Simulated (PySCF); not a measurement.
Gas-phase reaction: 2 GaH2Cl + N2H2 ⇌ 2 GaH3 + 2 Cl + N2

Method: PySCF energies (xtb for GFN2) plus ideal-gas RRHO corrections (1 bar). † marks an energy on the PBE0/def2-TZVP geometry and frequencies; other levels use their own. MP2 freezes the core. Open shells (unrestricted): Cl (multiplicity 2, electronic degeneracy 6); the rest are closed-shell singlets. GFN2 has no spin-polarisation term. Spin-orbit splitting is ignored; it lowers the true energy and changes the entropy of Cl. B3LYP is the form with VWN-RPA correlation. Ga: all electrons, no relativistic terms. GaH2Cl, GaH3: computed as isolated molecules; such fragments, hydroxides, amides, oligomers or adducts are transient or little studied in the gas. MP2 isn't extrapolated to the basis-set limit; its ΔH°(298 K) is 407.6 kJ in def2-SVP and 461.1 kJ in def2-TZVPP. The harmonic model lacks anharmonicity and excited electronic states, which grow with temperature; levels with a mode under 35 cm⁻¹ are left out.

```tsv
level	ΔE electronic, kJ	ΔH°(298 K), kJ	ΔS°(298 K), J/K	ΔG°(1400 K), kJ
B3LYP/def2-TZVP†	471	442	218	124
GFN2-xTB	753	725	217	408
MP2/def2-TZVPP†	490	461	218	144
PBE/def2-TZVP†	528	499	218	182
PBE0/def2-QZVP†	518	489	218	172
PBE0/def2-SVP†	520	491	218	174
LDA/def2-TZVP†	646	617	218	299
ωB97M-V/def2-TZVP†	500	471	218	153
```
ΔH° is lowest at B3LYP/def2-TZVP† and highest at GFN2-xTB. No reference value is set beside these.
